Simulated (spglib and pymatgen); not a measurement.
Space group Im-3m (No. 229); a = b = c = 8.754 Å, α = β = γ = 90.00°

```tsv
atom	site	symmetry	x	y	z
Tb	8c	.-3m	0.2500	0.2500	0.2500
Sb	12e	4m.m	0.0000	0.0000	0.3185
Rh	2a	m-3m	0.0000	0.0000	0.0000
Rh	12d	-4m.2	0.0000	0.2500	0.5000
```

Task: Which lines does a powder of this crystal give with Cu Kα radiation (λ = 1.54184 Å)?

Result: Simulated powder pattern, Cu Kα, λ = 1.54184 Å (kinematic, ideal powder, no thermal factors, no anomalous dispersion; the 30 strongest lines at most, above 1 %, up to 2θ = 90°):

| 2θ (°) | d (Å) | I/Imax (%) | hkl |
|---|---|---|---|
| 14.31 | 6.190 | 2.3 | (110) |
| 28.85 | 3.095 | 20 | (220) |
| 32.34 | 2.768 | 10 | (310) |
| 35.53 | 2.527 | 100 | (222) |
| 38.48 | 2.340 | 15 | (321) |
| 41.25 | 2.188 | 61 | (400) |
| 43.88 | 2.063 | 18 | (330)+(411) |
| 46.39 | 1.957 | 4.0 | (420) |
| 48.80 | 1.866 | 17 | (332) |
| 51.12 | 1.787 | 1.4 | (422) |
| 57.68 | 1.598 | 1.2 | (521) |
| 59.76 | 1.547 | 29 | (440) |
| 61.80 | 1.501 | 2.9 | (433)+(530) |
| 63.79 | 1.459 | 6.9 | (442)+(600) |
| 65.76 | 1.420 | 3.0 | (611)+(532) |
| 67.69 | 1.384 | 11 | (620) |
| 69.60 | 1.351 | 5.9 | (541) |
| 71.49 | 1.320 | 23 | (622) |
| 73.35 | 1.291 | 11 | (631) |
| 75.20 | 1.264 | 6.5 | (444) |
| 80.66 | 1.191 | 10 | (633)+(552) |
| 82.45 | 1.170 | 5.9 | (642) |
| 84.24 | 1.149 | 1.5 | (730) |
| 87.81 | 1.112 | 3.7 | (732)+(651) |
| 89.58 | 1.094 | 5.4 | (800) |

The structure is the DFT-relaxed one (GGA, GGA+U or r2SCAN) of Materials Project entry mp-1105882. Analysis: spglib and pymatgen, 0.01 Å.
